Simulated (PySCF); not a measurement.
C3H10BeGe, SMILES C[CH](C)[Be][GeH3], GFN2-xTB optimised geometry.

```
15

Be    -0.24    -0.24     0.00
C     -1.91     0.08     0.00
C     -2.31     1.09     1.07
C     -1.87    -1.33     0.61
H     -2.66     0.11    -0.78
H     -3.30     0.85     1.48
H     -1.61     1.10     1.90
H     -2.35     2.09     0.66
H     -2.13    -2.09    -0.12
H     -2.52    -1.43     1.48
H     -0.84    -1.57     0.97
Ge     1.92    -0.24     0.00
H      2.62     0.91    -0.65
H      2.68    -0.24     1.30
H      2.66    -1.36    -0.68
```

Density from PySCF 2.14.0 with PBE0/def2-TZVP at that geometry.

Minimum of the electron density along straight lines between bonded atoms, close to the bond critical point (lines longer than 1.1 times the sum of covalent radii, or with two minima, are not listed):

```json
[
 {"bond": "Be1–C2", "length / Å": "1.697", "ρ at the minimum / e bohr⁻³": "0.093", "∇²ρ there / e bohr⁻⁵": "0.35", "position (fraction from the first atom)": "0.34"},
 {"bond": "C2–C3", "length / Å": "1.533", "ρ at the minimum / e bohr⁻³": "0.238", "∇²ρ there / e bohr⁻⁵": "-0.56", "position (fraction from the first atom)": "0.49"},
 {"bond": "C2–C4", "length / Å": "1.534", "ρ at the minimum / e bohr⁻³": "0.235", "∇²ρ there / e bohr⁻⁵": "-0.52", "position (fraction from the first atom)": "0.47"},
 {"bond": "C2–H5", "length / Å": "1.088", "ρ at the minimum / e bohr⁻³": "0.278", "∇²ρ there / e bohr⁻⁵": "-0.94", "position (fraction from the first atom)": "0.64"},
 {"bond": "C3–H6", "length / Å": "1.093", "ρ at the minimum / e bohr⁻³": "0.276", "∇²ρ there / e bohr⁻⁵": "-0.93", "position (fraction from the first atom)": "0.64"},
 {"bond": "C3–H7", "length / Å": "1.090", "ρ at the minimum / e bohr⁻³": "0.277", "∇²ρ there / e bohr⁻⁵": "-0.94", "position (fraction from the first atom)": "0.63"},
 {"bond": "C3–H8", "length / Å": "1.087", "ρ at the minimum / e bohr⁻³": "0.280", "∇²ρ there / e bohr⁻⁵": "-0.97", "position (fraction from the first atom)": "0.64"},
 {"bond": "C4–H9", "length / Å": "1.086", "ρ at the minimum / e bohr⁻³": "0.281", "∇²ρ there / e bohr⁻⁵": "-0.97", "position (fraction from the first atom)": "0.64"},
 {"bond": "C4–H10", "length / Å": "1.089", "ρ at the minimum / e bohr⁻³": "0.278", "∇²ρ there / e bohr⁻⁵": "-0.95", "position (fraction from the first atom)": "0.64"},
 {"bond": "C4–H11", "length / Å": "1.116", "ρ at the minimum / e bohr⁻³": "0.256", "∇²ρ there / e bohr⁻⁵": "-0.80", "position (fraction from the first atom)": "0.62"},
 {"bond": "Be1–Ge12", "length / Å": "2.156", "ρ at the minimum / e bohr⁻³": "0.071", "∇²ρ there / e bohr⁻⁵": "0.02", "position (fraction from the first atom)": "0.30"},
 {"bond": "Ge12–H13", "length / Å": "1.497", "ρ at the minimum / e bohr⁻³": "0.139", "∇²ρ there / e bohr⁻⁵": "0.10", "position (fraction from the first atom)": "0.60"},
 {"bond": "Ge12–H14", "length / Å": "1.506", "ρ at the minimum / e bohr⁻³": "0.136", "∇²ρ there / e bohr⁻⁵": "0.10", "position (fraction from the first atom)": "0.60"},
 {"bond": "Ge12–H15", "length / Å": "1.504", "ρ at the minimum / e bohr⁻³": "0.137", "∇²ρ there / e bohr⁻⁵": "0.10", "position (fraction from the first atom)": "0.60"}
]
```
